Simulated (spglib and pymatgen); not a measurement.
A powder of LaFeSi is tetragonal.

Simulated powder pattern, Cu Kα, λ = 1.54184 Å (kinematic, ideal powder, no thermal factors, no anomalous dispersion; the 18 strongest lines at most, above 1 %, up to 2θ = 90°):

```tsv
2θ (°)	I/Imax (%)
12.11	9.7
24.72	100
30.53	32
32.69	72
32.96	46
36.91	22
39.44	86
43.73	55
50.87	29
54.94	28
55.65	31
58.52	22
63.56	17
72.26	14
72.72	25
75.82	9.9
77.43	22
89.45	8.6
```

### Question
What lattice and cell parameters give these lines?

### Answer
Centring P, a = 4.140 Å, b = 4.140 Å, c = 7.306 Å, α = 90.00°, β = 90.00°, γ = 90.00°. Lines: 12.11° (001), 24.72° (101), 30.53° (110), 32.69° (102), 32.96° (111), 36.91° (003), 39.44° (112), 43.73° (200), 50.87° (211), 54.94° (104), 55.65° (212), 58.52° (203), 63.56° (220), 72.26° (115), 72.72° (214), 75.82° (223), 77.43° (312), 89.45° (322). The structure behind the pattern has space group P4/nmm, origin choice 1 (No. 129); the lines alone need not fix it.

Structure: Materials Project mp-505332, relaxed with DFT. By spglib and pymatgen, symprec 0.01 Å.
